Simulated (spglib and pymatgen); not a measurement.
Space group P6₃/mcm (No. 193); a = 8.955 Å, b = 8.955 Å, c = 6.599 Å, α = 90.00°, β = 90.00°, γ = 120.00°

```
atom  site  symmetry       x       y       z
----  ----  --------  ------  ------  ------
Y       6g       m2m  0.2398  0.2398  0.7500
Y       4d       3.2  0.3333  0.6667  0.0000
Sn      6g       m2m  0.3943  0.3943  0.2500
```

Problem. Compute the powder pattern for Co Kα radiation (λ = 1.79026 Å).

Solution. Simulated powder pattern, Co Kα, λ = 1.79026 Å (kinematic, ideal powder, no thermal factors, no anomalous dispersion; the 30 strongest lines at most, above 1 %, up to 2θ = 90°):

```json
[
 {"2θ (°)": "13.26", "d (Å)": "7.756", "I/Imax (%)": "9.2", "hkl": "(1 0 -1 0)"},
 {"2θ (°)": "27.96", "d (Å)": "3.705", "I/Imax (%)": "8.9", "hkl": "(1 1 -2 1)"},
 {"2θ (°)": "31.48", "d (Å)": "3.299", "I/Imax (%)": "25", "hkl": "(0002)"},
 {"2θ (°)": "34.30", "d (Å)": "3.036", "I/Imax (%)": "9.3", "hkl": "(1 0 -1 2)"},
 {"2θ (°)": "35.56", "d (Å)": "2.931", "I/Imax (%)": "24", "hkl": "(2 1 -3 0)"},
 {"2θ (°)": "39.04", "d (Å)": "2.679", "I/Imax (%)": "100", "hkl": "(2 1 -3 1)"},
 {"2θ (°)": "39.39", "d (Å)": "2.656", "I/Imax (%)": "73", "hkl": "(1 1 -2 2)"},
 {"2θ (°)": "40.52", "d (Å)": "2.585", "I/Imax (%)": "40", "hkl": "(3 0 -3 0)"},
 {"2θ (°)": "41.74", "d (Å)": "2.513", "I/Imax (%)": "11", "hkl": "(2 0 -2 2)"},
 {"2θ (°)": "49.18", "d (Å)": "2.151", "I/Imax (%)": "6.1", "hkl": "(3 1 -4 0)"},
 {"2θ (°)": "49.95", "d (Å)": "2.120", "I/Imax (%)": "10", "hkl": "(2 2 -4 1)"},
 {"2θ (°)": "51.91", "d (Å)": "2.045", "I/Imax (%)": "17", "hkl": "(3 1 -4 1)"},
 {"2θ (°)": "57.79", "d (Å)": "1.853", "I/Imax (%)": "14", "hkl": "(2 2 -4 2)"},
 {"2θ (°)": "61.17", "d (Å)": "1.759", "I/Imax (%)": "27", "hkl": "(2 1 -3 3)"},
 {"2θ (°)": "62.81", "d (Å)": "1.718", "I/Imax (%)": "6.8", "hkl": "(3 2 -5 1)"},
 {"2θ (°)": "63.86", "d (Å)": "1.692", "I/Imax (%)": "5.0", "hkl": "(4 1 -5 0)"},
 {"2θ (°)": "64.75", "d (Å)": "1.672", "I/Imax (%)": "6.9", "hkl": "(4 0 -4 2)"},
 {"2θ (°)": "65.72", "d (Å)": "1.650", "I/Imax (%)": "10", "hkl": "(0004)"},
 {"2θ (°)": "69.57", "d (Å)": "1.569", "I/Imax (%)": "3.9", "hkl": "(2 2 -4 3)"},
 {"2θ (°)": "69.72", "d (Å)": "1.566", "I/Imax (%)": "6.8", "hkl": "(3 2 -5 2)"},
 {"2θ (°)": "70.49", "d (Å)": "1.551", "I/Imax (%)": "6.5", "hkl": "(5 0 -5 0)"},
 {"2θ (°)": "71.19", "d (Å)": "1.538", "I/Imax (%)": "6.8", "hkl": "(3 1 -4 3)"},
 {"2θ (°)": "75.29", "d (Å)": "1.466", "I/Imax (%)": "7.1", "hkl": "(4 2 -6 0)"},
 {"2θ (°)": "75.89", "d (Å)": "1.456", "I/Imax (%)": "7.3", "hkl": "(3 3 -6 1)"},
 {"2θ (°)": "77.02", "d (Å)": "1.438", "I/Imax (%)": "5.3", "hkl": "(2 1 -3 4)"},
 {"2θ (°)": "77.46", "d (Å)": "1.431", "I/Imax (%)": "5.5", "hkl": "(4 2 -6 1)"},
 {"2θ (°)": "79.24", "d (Å)": "1.404", "I/Imax (%)": "20", "hkl": "(5 0 -5 2)"},
 {"2θ (°)": "80.13", "d (Å)": "1.391", "I/Imax (%)": "11", "hkl": "(3 0 -3 4)"},
 {"2θ (°)": "80.64", "d (Å)": "1.383", "I/Imax (%)": "3.4", "hkl": "(3 2 -5 3)"},
 {"2θ (°)": "82.33", "d (Å)": "1.360", "I/Imax (%)": "4.1", "hkl": "(3 3 -6 2)"}
]
```

Coordinates from mp-567412 of the Materials Project (computed, not measured). By spglib and pymatgen, symprec 0.01 Å.
